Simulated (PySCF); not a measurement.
Gas-phase reaction: 2 H2SiO + O3 ⇌ Si(OH)4 + SiO

Method: PySCF energies (xtb for GFN2) plus ideal-gas RRHO corrections (1 bar). † marks an energy on the PBE0/def2-TZVP geometry and frequencies; other levels use their own. CCSD(T) freezes the core. 6-31G* has spherical d functions here. All species are closed-shell singlets. B3LYP is the form with VWN-RPA correlation. H2SiO: computed as isolated molecules; such fragments, hydroxides, amides, oligomers or adducts are transient or little studied in the gas. CCSD(T) isn't extrapolated to the basis-set limit. Strong static correlation: O3. Warning, large T1 diagnostic: H2SiO, O3, SiO (CCSD(T)/def2-SVP†).

| level | ΔH°(298 K), kJ |
|---|---|
| B3LYP/6-31G* | ? |
| B3LYP/def2-TZVP† | -1321 |
| CCSD(T)/def2-SVP† | -1303 |
| GFN2-xTB | ? |
| HF/6-31G* | -1486 |
| LDA/def2-TZVP† | ? |

Q: Complete the blanks.

A: 
- B3LYP/6-31G*, ΔH°(298 K), kJ: -1240
- GFN2-xTB, ΔH°(298 K), kJ: -933
- LDA/def2-TZVP†, ΔH°(298 K), kJ: -1320
